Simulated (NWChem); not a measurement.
```json
[
 {"": "A", "SMILES": "BrC(Cl)(Cl)F", "formula": "CBrCl2F", "geometry optimised at": "PBE0/def2-SVP"},
 {"": "B", "SMILES": "N[Si@H]1CCO1", "formula": "C2H7NOSi", "geometry optimised at": "B3LYP/6-31G* (spherical d)"},
 {"": "C", "SMILES": "[Ta]([F])(=[S])([OH])[F]", "formula": "TaHSOF2", "geometry optimised at": "PBE0/def2-SVP"},
 {"": "D", "SMILES": "C[Si](C)(F)F", "formula": "C2H6F2Si", "geometry optimised at": "PBE0/def2-SVP"}
]
```

Rank by dipole moment, lowest first, as NWChem gives it at LC-wPBE (HJS exchange hole, range parameter 0.4 per bohr)/def2-SVP; def2 core potentials past Kr. Flexible species stand in one conformer each, which need not be the lowest.

A (0.33 D), B (1.76 D), D (2.47 D), C (3.10 D)
